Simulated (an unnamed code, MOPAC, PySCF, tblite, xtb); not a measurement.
Potential energy surface of H2Si, singlet: map of symmetric stretch and bend. Scanned: Si-H bond length and H-Si-H angle.

Methods: GFN2-xTB, 300 K electronic temperature (tblite); RHF/def2-SVP (PySCF); FCI/cc-pVDZ = full CI/cc-pVDZ, frozen core in the unnamed code; RHF/cc-pVDZ (unnamed code); MP2/cc-pVDZ = MP2 on RHF/cc-pVDZ, frozen core run with the unnamed code; CCSD/cc-pVDZ = unnamed code with CCSD on RHF/cc-pVDZ, frozen core; CCSD(T)/cc-pVDZ = CCSD(T) on RHF/cc-pVDZ, frozen core (unnamed code); CASSCF(6,6)/cc-pVDZ (unnamed code); MRCISD+Q/cc-pVDZ = FIC MRCISD+Q on CASSCF(6,6)/cc-pVDZ, frozen core (unnamed code); NEVPT2/cc-pVDZ = SC NEVPT2 on CASSCF(6,6)/cc-pVDZ, frozen core (unnamed code); NEVPT4(SD)/cc-pVDZ = FIC NEVPT4(SD) on CASSCF(6,6)/cc-pVDZ, frozen core (unnamed code); CCSDT/cc-pVDZ = CCSDT on RHF/cc-pVDZ, frozen core run with the unnamed code; CCSDT(Q)/cc-pVDZ = CCSDT(Q) on RHF/cc-pVDZ, frozen core in the unnamed code; RKS-B3LYP/cc-pVDZ = restricted B3LYP/cc-pVDZ in the unnamed code; RKS-PBE0/cc-pVDZ = restricted PBE0/cc-pVDZ run with the unnamed code; RKS-PBE/cc-pVDZ = restricted PBE/cc-pVDZ run with the unnamed code; PM6, restricted, heats of formation (MOPAC); PM7, restricted, heats of formation (MOPAC); GFN1-xTB (xtb); RKS-B3LYP/6-31G* = restricted B3LYP/6-31G*, spherical d (PySCF); RHF/LANL2DZ = PySCF with restricted Hartree-Fock/LANL2DZ, with its core potentials past Ne; RMP2/3-21G = restricted MP2 (frozen core)/3-21G in PySCF 2.14.0; RKS-B3LYP/LANL2DZ = restricted B3LYP/LANL2DZ, with its core potentials past Ne (PySCF).

Energies in kcal/mol at chosen points (x: Si-H bond length (Å); y: H-Si-H angle (°)), relative to x = 1.54, y = 87.73:

```
method               (1.29, 138.48)  (1.83, 87.73)  (1.74, 87.73)  (2.05, 87.73)  (1.46, 119.03)  (1.46, 169.87)  (1.59, 161.98)
-------------------  --------------  -------------  -------------  -------------  --------------  --------------  --------------
GFN2-xTB                       32.1           18.6           11.4           38.5             3.2            46.3            37.5
RHF                            55.3           24.9           14.0           56.5            11.0            71.7            67.6
FCI/cc-pVDZ                    55.7           19.9           10.8           45.7            11.8            63.3            58.4
RHF/cc-pVDZ                    55.9           23.6           13.0           54.5            11.3            71.4            66.6
MP2/cc-pVDZ                    56.3           22.4           12.3           51.6            12.0            69.2            64.0
CCSD/cc-pVDZ                   56.2           20.5           11.2           47.0            11.9            67.4            60.7
CCSD(T)/cc-pVDZ                56.0           20.0           10.9           46.0            11.9            65.7            59.5
CASSCF(6,6)/cc-pVDZ            57.3           16.2            8.2           39.7            11.3            67.8            56.0
MRCISD+Q/cc-pVDZ               55.9           20.0           10.9           45.8            11.9            64.6            58.7
NEVPT2/cc-pVDZ                 57.1           18.2            9.6           42.9            12.2            65.2            58.2
NEVPT4(SD)/cc-pVDZ             56.2           19.6           10.6           45.2            12.1            64.6            58.7
CCSDT/cc-pVDZ                  55.7           19.9           10.8           45.7            11.8               —            58.6
CCSDT(Q)/cc-pVDZ               55.7           19.9           10.8           45.7            11.8               —            58.4
RKS-B3LYP/cc-pVDZ              57.1           18.7            9.9           44.6            12.9            66.9            61.8
RKS-PBE0/cc-pVDZ               57.3           19.2           10.2           46.1            12.9            65.5            61.0
RKS-PBE/cc-pVDZ                59.0           16.2            8.1           40.5            13.7            64.3            58.9
PM6                            32.5           21.4           10.9           54.1             3.7            39.0            35.3
PM7                           -14.1           42.7           25.9           89.2           -17.9           -26.9           -14.4
GFN1-xTB                       49.0           22.3           12.9           47.7            12.0            63.1            48.3
RKS-B3LYP/6-31G*               57.7           20.3           11.1           46.7            13.0            68.1            64.0
RHF/LANL2DZ                    50.9           24.0           13.4           54.7             9.9            61.3            61.7
RMP2/3-21G                     57.7           16.8            8.7           41.2            11.8            66.5            61.9
RKS-B3LYP/LANL2DZ              54.4           18.7           10.0           44.4            12.3            59.7            59.4
```

Dashes: no converged value, or the column stops at the first point that the program doubted or that broke a chosen test of continuity, which isn't proof of a fault.
